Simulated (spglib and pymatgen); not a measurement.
```
CELL_PARAMETERS angstrom
      5.53769     0.00000     0.00000
      0.01461     5.67538     0.00000
      2.43091     2.61725     5.70373
ATOMIC_POSITIONS crystal
  Na 0.52330 0.78280 0.95530
  Li 0.02310 0.26030 0.95860
  As 0.84650 0.51950 0.38880
  As 0.34880 0.09560 0.38510
  S  0.49400 0.26190 0.00100
  S  0.00220 0.73170 0.00540
  S  0.74720 0.09090 0.44270
  S  0.22490 0.44820 0.48140
```

**Question.** Compute the reciprocal basis b1, b2, b3 (a_i·b_j = 2π δ_ij).

**Answer.** rows in 1/Å:
```
 1.1346  -0.0029  -0.4822
 0.0000   1.1071  -0.5080
 0.0000   0.0000   1.1016
```

Zone volume 1.384 Å⁻³.

**Question.** Reduce the Γ-centred 7×7×6 Monkhorst–Pack mesh by symmetry and time reversal: how many points are left?

**Answer.** 148 of 294.

Structure: Materials Project mp-1220728, relaxed with DFT. Analysis: spglib and pymatgen, 0.01 Å.
